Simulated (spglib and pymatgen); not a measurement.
## TaTe4Ir in Pmn2₁

Space group Pmn2₁ (No. 31); a = 3.8081 Å, b = 12.6049 Å, c = 14.0999 Å, α = 90.00°, β = 90.00°, γ = 90.00°

```tsv
atom	site	symmetry	x	y	z
Ta	2a	m..	0.0000	0.0523	0.0047
Ta	2a	m..	0.0000	0.2691	0.4904
Te	2a	m..	0.5000	0.1067	0.1386
Te	2a	m..	0.0000	0.8482	0.1017
Te	2a	m..	0.5000	0.3229	0.3561
Te	2a	m..	0.0000	0.5650	0.4017
Te	2a	m..	0.0000	0.0657	0.3947
Te	2a	m..	0.0000	0.1924	0.8646
Te	2a	m..	0.0000	0.3467	0.0901
Te	2a	m..	0.0000	0.4120	0.6282
Ir	2a	m..	0.5000	0.4655	0.4989
Ir	2a	m..	0.0000	0.7531	0.4934
```

Problem. Decompose the zone-centre vibrations into irreducible representations and say which are IR or Raman active.

Solution. Point group mm2, 24 atoms in the primitive cell, 72 modes. Γ = 24A1 + 12A2 + 12B1 + 24B2. Acoustic: A1 + B1 + B2. IR active: 23A1 + 11B1 + 23B2. Raman active: 23A1 + 12A2 + 11B1 + 23B2. Silent: none. (Labels as in phonopy's character tables, standard setting.)

Structure: Materials Project mp-17287, relaxed with DFT. By spglib and pymatgen, symprec 0.01 Å.
